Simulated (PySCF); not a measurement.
Gas-phase reaction: 3 BCl2OH → 3 BHCl2 + O3

Energies from PySCF, thermal terms from the rigid-rotor harmonic-oscillator model, ideal gas at 1 bar. † marks an energy on the PBE0/def2-TZVP geometry and frequencies. CCSD(T) freezes the core. All species are closed-shell singlets. BCl2OH: computed as isolated molecules; such fragments, hydroxides, amides, oligomers or adducts are transient or little studied in the gas. CCSD(T) isn't extrapolated to the basis-set limit; its ΔH°(298 K) is 1225.4 kJ in def2-SVP and 1223.7 kJ in def2-TZVPP. The harmonic model lacks anharmonicity and excited electronic states, which grow with temperature; levels with a mode under 35 cm⁻¹ are left out. Strong static correlation: O3. Internal rotation in BCl2OH is treated as a harmonic vibration of one conformer, which makes the entropy rough. Warning, large T1 diagnostic: O3 (CCSD(T)/def2-SVP†, CCSD(T)/def2-TZVPP†).

ΔH° and ΔS° at 298 K: BLYP/def2-TZVP† 1107 kJ, 154 J/K; CCSD(T)/def2-SVP† 1225 kJ, 154 J/K; CCSD(T)/def2-TZVPP† 1224 kJ, 154 J/K.

**Question.** With the heat capacities included, give log10 K (1 bar) at 500, 800, 1000, 1200, 1400 K from BLYP/def2-TZVP†, CCSD(T)/def2-SVP†, CCSD(T)/def2-TZVPP†.

**Answer.** 
```json
[
 {"T (K)": "500", "BLYP/def2-TZVP†": "-107.7", "CCSD(T)/def2-SVP†": "-120.0", "CCSD(T)/def2-TZVPP†": "-119.8"},
 {"T (K)": "800", "BLYP/def2-TZVP†": "-64.4", "CCSD(T)/def2-SVP†": "-72.2", "CCSD(T)/def2-TZVPP†": "-72.1"},
 {"T (K)": "1000", "BLYP/def2-TZVP†": "-50.1", "CCSD(T)/def2-SVP†": "-56.3", "CCSD(T)/def2-TZVPP†": "-56.2"},
 {"T (K)": "1200", "BLYP/def2-TZVP†": "-40.5", "CCSD(T)/def2-SVP†": "-45.7", "CCSD(T)/def2-TZVPP†": "-45.6"},
 {"T (K)": "1400", "BLYP/def2-TZVP†": "-33.7", "CCSD(T)/def2-SVP†": "-38.1", "CCSD(T)/def2-TZVPP†": "-38.1"}
]
```
